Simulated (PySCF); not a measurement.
Gas-phase reaction: 4 SiHF2 + 2 SiO → 2 SiF3OH + 3 Si + SiH2F2

Computed with PySCF (xtb for GFN2) and rigid-rotor harmonic-oscillator thermochemistry at 1 bar. † marks an energy on the PBE0/def2-TZVP geometry and frequencies; other levels use their own. CCSD(T) freezes the core. Open shells (unrestricted): SiHF2 (multiplicity 2), Si (multiplicity 3, electronic degeneracy 9); the rest are closed-shell singlets. GFN2 has no spin-polarisation term. Spin-orbit splitting is ignored; it lowers the true energy and changes the entropy of Si. SiHF2, SiF3OH: computed as isolated molecules; such fragments, hydroxides, amides, oligomers or adducts are transient or little studied in the gas. CCSD(T) isn't extrapolated to the basis-set limit; its ΔH°(298 K) is -29.4 kJ in def2-SVP and -6.1 kJ in def2-TZVPP. The harmonic model lacks anharmonicity and excited electronic states, which grow with temperature; levels with a mode under 35 cm⁻¹ are left out. Internal rotation in SiF3OH is treated as a harmonic vibration of one conformer, which makes the entropy rough. Warning, large T1 diagnostic: SiO (CCSD(T)/def2-TZVPP†).

| level | ΔE electronic, kJ | ΔH°(298 K), kJ | ΔS°(298 K), J/K | ΔG°(1000 K), kJ |
|---|---|---|---|---|
| BLYP/def2-TZVP† | 142 | 174 | -110 | 271 |
| CCSD(T)/def2-TZVPP† | -39 | -6 | -110 | 91 |
| GFN2-xTB | 375 | 401 | -101 | 489 |
| HF/def2-TZVP† | -187 | -155 | -110 | -58 |
| PBE/def2-SVP | 88 | 121 | -106 | 214 |
| PBE0/def2-QZVP† | 18 | 51 | -110 | 148 |
| LDA/def2-TZVP† | 95 | 127 | -110 | 225 |
| ωB97M-V/def2-TZVP† | 22 | 54 | -110 | 151 |
ΔH° is lowest at HF/def2-TZVP† and highest at GFN2-xTB. No reference value is set beside these.
